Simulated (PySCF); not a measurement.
Gas-phase reaction: BH3 + 2 BCl3 ⇌ 3 BHCl2

Method: PySCF energies plus ideal-gas RRHO corrections (1 bar). † marks an energy on the PBE0/def2-TZVP geometry and frequencies; other levels use their own. MP2 freezes the core. 6-31G* has spherical d functions here. All species are closed-shell singlets. B3LYP is the form with VWN-RPA correlation. MP2 isn't extrapolated to the basis-set limit; its ΔH°(298 K) is -36.7 kJ in def2-SVP and -37.6 kJ in def2-TZVPP. The harmonic model lacks anharmonicity and excited electronic states, which grow with temperature; levels with a mode under 35 cm⁻¹ are left out.

| level | ΔE electronic, kJ | ΔH°(298 K), kJ | ΔS°(298 K), J/K | ΔG°(1800 K), kJ |
|---|---|---|---|---|
| B3LYP/6-31G* | -59 | -53 | 37 | -110 |
| B3LYP/def2-TZVP† | -55 | -50 | 37 | -107 |
| HF/6-31G* | -57 | -50 | 38 | -108 |
| MP2/def2-SVP† | -42 | -37 | 37 | -93 |
| MP2/def2-TZVPP† | -43 | -38 | 37 | -94 |
| PBE/def2-SVP | -51 | -46 | 36 | -102 |
| ωB97M-V/def2-TZVP† | -46 | -41 | 37 | -97 |
ΔH° is lowest at B3LYP/6-31G* and highest at MP2/def2-SVP†. No reference value is set beside these.
